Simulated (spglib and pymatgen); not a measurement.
Space group P4/mbm (No. 127); a = 12.527 Å, b = 12.527 Å, c = 4.210 Å, α = 90.00°, β = 90.00°, γ = 90.00°

| atom | site | symmetry | x | y | z |
|---|---|---|---|---|---|
| Tm | 2a | 4/m.. | 0.0000 | 0.0000 | 0.0000 |
| Tm | 4h | m.2m | 0.3255 | 0.1745 | 0.5000 |
| Tm | 4h | m.2m | 0.1151 | 0.3849 | 0.5000 |
| Si | 4g | m.2m | 0.4337 | 0.0663 | 0.0000 |
| Si | 8i | m.. | 0.1647 | 0.2014 | 0.0000 |
| Si | 8j | m.. | 0.1559 | 0.0030 | 0.5000 |
| Ir | 8i | m.. | 0.2449 | 0.0198 | 0.0000 |

Question: List the strongest reflections for neutron radiation (λ = 1.5401 Å).

Answer: Simulated powder pattern, neutron, λ = 1.5401 Å (kinematic, ideal powder, no thermal factors, coherent scattering alone; the 30 strongest lines at most, above 1 %, up to 2θ = 90°):

| 2θ (°) | d (Å) | I/Imax (%) | hkl |
|---|---|---|---|
| 20.03 | 4.429 | 26 | (220) |
| 28.47 | 3.132 | 17 | (400) |
| 29.24 | 3.051 | 20 | (221) |
| 33.40 | 2.680 | 21 | (321) |
| 35.69 | 2.513 | 100 | (401) |
| 36.43 | 2.464 | 40 | (411) |
| 36.53 | 2.457 | 26 | (510) |
| 37.15 | 2.417 | 65 | (331) |
| 40.70 | 2.214 | 21 | (440) |
| 42.92 | 2.105 | 70 | (002) |
| 43.92 | 2.059 | 25 | (610) |
| 45.76 | 1.981 | 36 | (620) |
| 46.27 | 1.960 | 25 | (441) |
| 46.36 | 1.956 | 24 | (540) |
| 50.89 | 1.792 | 40 | (621) |
| 57.60 | 1.598 | 24 | (512) |
| 57.82 | 1.593 | 19 | (721) |
| 60.63 | 1.526 | 22 | (442) |
| 63.08 | 1.472 | 28 | (612) |
| 64.53 | 1.442 | 41 | (622) |
| 65.01 | 1.433 | 28 | (542) |
| 67.11 | 1.393 | 19 | (661) |
| 70.83 | 1.329 | 52 | (841) |
| 73.93 | 1.281 | 31 | (403) |
| 74.83 | 1.267 | 21 | (333) |
| 74.90 | 1.266 | 21 | (851) |
| 75.35 | 1.260 | 23 | (931) |
| 80.23 | 1.195 | 28 | (10 1 1) |
| 84.53 | 1.145 | 20 | (623) |
| 86.83 | 1.120 | 19 | (11 2 0)+(10 5 0) |

Coordinates from mp-1202399 of the Materials Project (computed, not measured). Worked out with spglib and pymatgen to 0.01 Å.
